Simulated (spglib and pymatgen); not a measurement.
TbSeClO3 in Pnma

Space group Pnma (No. 62); a = 7.3314 Å, b = 7.0574 Å, c = 8.9193 Å, α = β = γ = 90.00°

```
atom  site  symmetry       x       y       z
----  ----  --------  ------  ------  ------
Tb      4c       .m.  0.1059  0.2500  0.4608
Se      4c       .m.  0.2102  0.2500  0.8677
Cl      4c       .m.  0.4434  0.2500  0.3183
O       8d         1  0.1416  0.5732  0.4327
O       4c       .m.  0.2482  0.7500  0.1801
```

Problem. Expand the sites to the full conventional cell.

Solution. 24 atoms, in fractional coordinates:

```json
[
 {"atom": "Tb", "x": "0.1059", "y": "0.2500", "z": "0.4608"},
 {"atom": "Tb", "x": "0.3941", "y": "0.7500", "z": "0.9608"},
 {"atom": "Tb", "x": "0.6059", "y": "0.2500", "z": "0.0392"},
 {"atom": "Tb", "x": "0.8941", "y": "0.7500", "z": "0.5392"},
 {"atom": "Se", "x": "0.2102", "y": "0.2500", "z": "0.8677"},
 {"atom": "Se", "x": "0.2898", "y": "0.7500", "z": "0.3677"},
 {"atom": "Se", "x": "0.7102", "y": "0.2500", "z": "0.6323"},
 {"atom": "Se", "x": "0.7898", "y": "0.7500", "z": "0.1323"},
 {"atom": "Cl", "x": "0.0566", "y": "0.7500", "z": "0.8183"},
 {"atom": "Cl", "x": "0.4434", "y": "0.2500", "z": "0.3183"},
 {"atom": "Cl", "x": "0.5566", "y": "0.7500", "z": "0.6817"},
 {"atom": "Cl", "x": "0.9434", "y": "0.2500", "z": "0.1817"},
 {"atom": "O", "x": "0.1416", "y": "0.5732", "z": "0.4327"},
 {"atom": "O", "x": "0.1416", "y": "0.9268", "z": "0.4327"},
 {"atom": "O", "x": "0.3584", "y": "0.0732", "z": "0.9327"},
 {"atom": "O", "x": "0.3584", "y": "0.4268", "z": "0.9327"},
 {"atom": "O", "x": "0.6416", "y": "0.5732", "z": "0.0673"},
 {"atom": "O", "x": "0.6416", "y": "0.9268", "z": "0.0673"},
 {"atom": "O", "x": "0.8584", "y": "0.0732", "z": "0.5673"},
 {"atom": "O", "x": "0.8584", "y": "0.4268", "z": "0.5673"},
 {"atom": "O", "x": "0.2482", "y": "0.7500", "z": "0.1801"},
 {"atom": "O", "x": "0.2518", "y": "0.2500", "z": "0.6801"},
 {"atom": "O", "x": "0.7482", "y": "0.7500", "z": "0.3199"},
 {"atom": "O", "x": "0.7518", "y": "0.2500", "z": "0.8199"}
]
```

Coordinates from mp-554903 of the Materials Project (computed, not measured). By spglib and pymatgen, symprec 0.01 Å.
